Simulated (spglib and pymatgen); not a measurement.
This cell was written in a non-standard basis with a shifted origin.

```cif
data_Cu2Nb8Si2
_chemical_formula_sum 'Cu2 Nb8 Si2'
_space_group_name_H-M_alt 'P 1'
_space_group_IT_number 1
_cell_length_a 8.81229
_cell_length_b 6.23123
_cell_length_c 8.03907
_cell_angle_alpha 140.816
_cell_angle_beta 56.764
_cell_angle_gamma 135.000
loop_
_space_group_symop_operation_xyz
  'x, y, z'
loop_
_atom_site_label
_atom_site_type_symbol
_atom_site_fract_x
_atom_site_fract_y
_atom_site_fract_z
_atom_site_occupancy
Cu1 Cu 0.71864 0.88159 0.87526 1
Cu2 Cu 0.71864 0.38159 0.37526 1
Nb1 Nb 0.55900 0.62829 0.12526 1
Nb2 Nb 0.87828 0.63489 0.12526 1
Nb3 Nb 0.87828 0.44757 0.62526 1
Nb4 Nb 0.37498 0.94757 0.12526 1
Nb5 Nb 0.06230 0.31561 0.12526 1
Nb6 Nb 0.06230 0.13489 0.62526 1
Nb7 Nb 0.37498 0.12829 0.62526 1
Nb8 Nb 0.55900 0.81561 0.62526 1
Si1 Si 0.21864 0.38159 0.37526 1
Si2 Si 0.21864 0.88159 0.87526 1
```

Problem. Determine the space group and list the independent atoms.

Solution. Tetragonal, point group 4/mmm, Pearson symbol tP12; the primitive cell holds 12 atoms. Sites, in one of the equivalent choices of origin:

Space group P4/mcc (No. 124); a = b = 6.2312 Å, c = 5.0792 Å, α = β = γ = 90.00°

```tsv
atom	site	symmetry	x	y	z
Nb	8m	m..	0.3437	0.1596	0.0000
Si	2c	422	0.5000	0.5000	0.2500
Cu	2a	422	0.0000	0.0000	0.2500
```

The structure is the DFT-relaxed one (GGA, GGA+U or r2SCAN) of Materials Project entry mp-1103166. Analysis: spglib and pymatgen, 0.01 Å.
